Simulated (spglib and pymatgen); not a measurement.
Simulated powder pattern, Co Kα, λ = 1.79026 Å (kinematic, ideal powder, no thermal factors, no anomalous dispersion; the 14 strongest lines at most, above 1 %, up to 2θ = 90°):

| 2θ (°) | I/Imax (%) |
|---|---|
| 25.93 | 6.7 |
| 39.61 | 100 |
| 40.09 | 62 |
| 42.54 | 70 |
| 45.74 | 50 |
| 50.50 | 39 |
| 55.69 | 7.1 |
| 61.04 | 18 |
| 64.23 | 10 |
| 72.84 | 11 |
| 75.57 | 20 |
| 76.51 | 30 |
| 79.51 | 20 |
| 80.44 | 18 |

### Question
Pick the candidate that matches the pattern.
A. Zr6FeSn2, P-62m (No. 189), a = b = 7.9784 Å, c = 3.5253 Å, α = β = 90.00°, γ = 120.00°
B. ZrCuSn, Pnma (No. 62), a = 6.6938 Å, b = 4.3263 Å, c = 7.7185 Å, α = β = γ = 90.00°
C. ZrScFe4, F-43m (No. 216), a = b = c = 7.0649 Å, α = β = γ = 90.00°
D. ZrFeF6, R-3, hexagonal axes (No. 148), a = b = 5.6317 Å, c = 13.7448 Å, α = β = 90.00°, γ = 120.00°

### Answer
A, Zr6FeSn2, P-62m (No. 189), a = b = 7.9784 Å, c = 3.5253 Å, α = β = 90.00°, γ = 120.00°

Other candidates: ZrFeF6, DFT-relaxed, Materials Project mp-562418; ZrCuSn, DFT-relaxed, Materials Project mp-1101867; ZrScFe4, DFT-relaxed, Materials Project mp-1215207.

The structure is the DFT-relaxed one (GGA, GGA+U or r2SCAN) of Materials Project entry mp-1207263. (spglib and pymatgen; tolerance 0.01 Å.)
